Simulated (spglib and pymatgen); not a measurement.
## HfPbS$_{3}$ in Pnma

Space group Pnma (No. 62); a = 9.1347 Å, b = 3.7601 Å, c = 14.0402 Å, α = β = γ = 90.00°

```csv
atom,site,symmetry,x,y,z
Hf,4c,.m.,0.1646,0.2500,0.0492
Pb,4c,.m.,0.0224,0.2500,0.6736
S,4c,.m.,0.0107,0.2500,0.8963
S,4c,.m.,0.1721,0.2500,0.4911
S,4c,.m.,0.2700,0.2500,0.2130
```

The cell is strained by -3 % along [010]; perpendicular directions and fractional coordinates are kept.

Task: Give the symmetry of the changed crystal and its independent sites.

Result: Orthorhombic, point group mmm (order 8, from 8), Pearson symbol oP20. Sites in one of the equivalent settings:

Space group Pnma (No. 62); a = 9.1347 Å, b = 3.6473 Å, c = 14.0402 Å, α = 90.00°, β = 90.00°, γ = 90.00°

```csv
atom,site,symmetry,x,y,z
Hf,4c,.m.,0.1646,0.2500,0.0492
Pb,4c,.m.,0.0224,0.2500,0.6736
S,4c,.m.,0.0107,0.2500,0.8963
S,4c,.m.,0.1721,0.2500,0.4912
S,4c,.m.,0.2700,0.2500,0.2130
```

Structure: Materials Project mp-22147, relaxed with DFT. Analysis: spglib and pymatgen, 0.01 Å.
